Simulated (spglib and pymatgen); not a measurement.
Space group P-62m (No. 189); a = b = 8.271 Å, c = 3.937 Å, α = β = 90.00°, γ = 120.00°

```csv
atom,site,symmetry,x,y,z
Ho,3f,m2m,0.0000,0.2343,0.0000
Ho,3g,m2m,0.3984,0.3984,0.5000
Co,1b,-62m,0.0000,0.0000,0.5000
Te,2c,-6..,0.3333,0.6667,0.0000
```

In a 2×2×2 supercell of the conventional cell, repeated periodically, the Co atom at (0.0000, 0.0000, 0.5000) of the first cell is replaced by Sc; no atom relaxes.

Question: Give the symmetry of the changed crystal and its independent sites.

Answer: Hexagonal, point group -6m2 (order 12, from 12), Pearson symbol hP72. Sites in one of the equivalent settings:

Space group P-62m (No. 189); a = b = 16.5429 Å, c = 7.8734 Å, α = β = 90.00°, γ = 120.00°

```csv
atom,site,symmetry,x,y,z
Ho,6i,..m,0.8828,0.8828,0.2500
Ho,12l,1,0.1172,0.5000,0.2500
Ho,6i,..m,0.3828,0.3828,0.2500
Ho,3f,m2m,0.0000,0.3008,0.0000
Ho,3g,m2m,0.6992,0.6992,0.5000
Ho,6j,m..,0.3008,0.5000,0.0000
Ho,6k,m..,0.3008,0.5000,0.5000
Ho,3f,m2m,0.1992,0.1992,0.0000
Ho,3g,m2m,0.1992,0.1992,0.5000
Sc,1a,-62m,0.0000,0.0000,0.0000
Co,1b,-62m,0.0000,0.0000,0.5000
Co,3f,m2m,0.0000,0.5000,0.0000
Co,3g,m2m,0.5000,0.5000,0.5000
Te,12l,1,0.1667,0.3333,0.2500
Te,4h,3..,0.3333,0.6667,0.2500
```

Coordinates from mp-976064 of the Materials Project (computed, not measured). Analysis: spglib and pymatgen, 0.01 Å.
